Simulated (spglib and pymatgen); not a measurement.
Space group P6₃/mmc (No. 194); a = b = 4.081 Å, c = 17.513 Å, α = β = 90.00°, γ = 120.00°

```
atom  site  symmetry       x       y       z
----  ----  --------  ------  ------  ------
Pr      4e       3m.  0.0000  0.0000  0.1044
Ni      4f       3m.  0.3333  0.6667  0.0006
I       2d      -6m2  0.6667  0.3333  0.2500
```

### Question
Expand the sites to the full conventional cell.

### Answer
10 atoms, in fractional coordinates:

```csv
atom,x,y,z
Pr,0.0000,0.0000,0.1044
Pr,0.0000,0.0000,0.3956
Pr,0.0000,0.0000,0.6044
Pr,0.0000,0.0000,0.8956
Ni,0.3333,0.6667,0.0006
Ni,0.3333,0.6667,0.4994
Ni,0.6667,0.3333,0.5006
Ni,0.6667,0.3333,0.9994
I,0.3333,0.6667,0.7500
I,0.6667,0.3333,0.2500
```

Coordinates from mp-568506 of the Materials Project (computed, not measured). (spglib and pymatgen; tolerance 0.01 Å.)
